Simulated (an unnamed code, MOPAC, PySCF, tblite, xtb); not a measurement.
Bond stretch in BN, triplet.

- GFN2-xTB, 300 K electronic temperature (tblite)
- FCI = full CI/def2-SVP, frozen core in the unnamed code
- CASSCF(8,8)/def2-SVP (unnamed code)
- MRCISD+Q = FIC MRCISD+Q on CASSCF(8,8)/def2-SVP, frozen core (unnamed code)
- NEVPT2 = unnamed code with SC NEVPT2 on CASSCF(8,8)/def2-SVP, frozen core
- NEVPT4(SD) = FIC NEVPT4(SD) on CASSCF(8,8)/def2-SVP, frozen core in the unnamed code
- UKS-PBE = unnamed code with unrestricted PBE/def2-SVP
- UKS-CAM-B3LYP = unrestricted CAM-B3LYP/def2-SVP (unnamed code)
- PM6, unrestricted, heats of formation (MOPAC)
- GFN1-xTB (xtb)
- UKS-B3LYP/6-31G* = PySCF with unrestricted B3LYP/6-31G*, spherical d
- UKS-BP86/6-31G* = unrestricted BP86/6-31G*, spherical d (PySCF)
- UKS-B3LYP/6-311+G** = PySCF 2.14.0 with unrestricted B3LYP/6-311+G**, spherical d

Minimum and curvature come from a quartic fit to the scan points round the minimum, the wavenumber from the most abundant isotopes. The energy at the longest distance isn't given for restricted levels, nor where a curve turns over.

| method | R at the minimum / Å | force constant / mdyn Å⁻¹ | E(1.61 Å) − E(min) / mEh | harmonic wavenumber / cm⁻¹ |
|---|---|---|---|---|
| GFN2-xTB | 1.268 | 12.6 | 78.2 | 1860 |
| FCI | 1.338 | 8.36 | 41.0 | 1520 |
| CASSCF(8,8) | 1.336 | 8.70 | 43.5 | 1550 |
| MRCISD+Q | 1.337 | 8.42 | 41.3 | 1520 |
| NEVPT2 | 1.337 | 8.42 | 41.3 | 1520 |
| NEVPT4(SD) | 1.337 | 8.41 | 41.2 | 1520 |
| UKS-PBE | 1.336 | 8.51 | 43.0 | 1530 |
| UKS-CAM-B3LYP | 1.311 | 9.83 | 52.9 | 1650 |
| PM6 | 1.315 | 8.65 | 50.5 | 1540 |
| GFN1-xTB | 1.301 | 9.88 | 56.1 | 1650 |
| UKS-B3LYP/6-31G* | 1.325 | 8.87 | 46.1 | 1560 |
| UKS-BP86/6-31G* | 1.341 | 8.23 | 40.0 | 1510 |
| UKS-B3LYP/6-311+G** | 1.319 | 8.91 | 47.3 | 1570 |

The scan ran from 1.05 to 5.31 Å; beyond the distances shown full CI changes its symmetry label. The unrestricted determinant behind UKS-CAM-B3LYP is spin-contaminated at 1.61 Å (<S²> up to 2.1, against 2.00 for a pure triplet).
